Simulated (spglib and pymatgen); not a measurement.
Space group P-6m2 (No. 187); a = 4.109 Å, b = 4.109 Å, c = 4.113 Å, α = 90.00°, β = 90.00°, γ = 120.00°

```json
[
 {"atom": "Gd", "site": "1e", "symmetry": "-6m2", "x": "0.6667", "y": "0.3333", "z": "0.0000"},
 {"atom": "Zn", "site": "1d", "symmetry": "-6m2", "x": "0.3333", "y": "0.6667", "z": "0.5000"},
 {"atom": "Si", "site": "1b", "symmetry": "-6m2", "x": "0.0000", "y": "0.0000", "z": "0.5000"}
]
```

**Question.** What layers does a cut along (101) meet, and what is the surface unit cell?

**Answer.** Surface mesh 4.109 Å × 5.813 Å, angle 110.7°, area 22.34 Å². The stacking repeats (up to a lateral shift) every 2.691 Å. Layers (atoms within 0.1 Å grouped), per mesh:

| layer | height (Å) | atoms | gap to next (Å) |
|---|---|---|---|
| 1 | 0.00 | Si | 0.45 |
| 2 | 0.45 | Gd | 0.45 |
| 3 | 0.90 | Zn | 1.79 |

The structure is the DFT-relaxed one (GGA, GGA+U or r2SCAN) of Materials Project entry mp-1224549. By spglib and pymatgen, symprec 0.01 Å.
